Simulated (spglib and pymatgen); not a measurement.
Sn$_{2}$OF$_{2}$: monoclinic, a = 9.2708 Å, b = 7.9579 Å, c = 5.0686 Å, α = 90.00°, β = 97.26°, γ = 90.00°.

Problem. Give the spacings of the planes (-2 3 1) and (2 -1 0) and the angle between them.

Solution. d(-2 3 1) = 2.142 Å, d(2 -1 0) = 3.981 Å, angle between normals 139.5°; both lie in the zone [1 2 -4].

Problem. Compute d for (233) and (3 1 -2) and their interplanar angle.

Solution. d(233) = 1.315 Å, d(3 1 -2) = 2.010 Å, angle between normals 106.2°; both lie in the zone [-9 13 -7].

Problem. Compute d for (2 3 -1) and (122) and their interplanar angle.

Solution. d(2 3 -1) = 2.142 Å, d(122) = 2.024 Å, angle between normals 78.1°; both lie in the zone [8 -5 1].

Structure: Materials Project mp-27480, relaxed with DFT. Analysis: spglib and pymatgen, 0.01 Å.
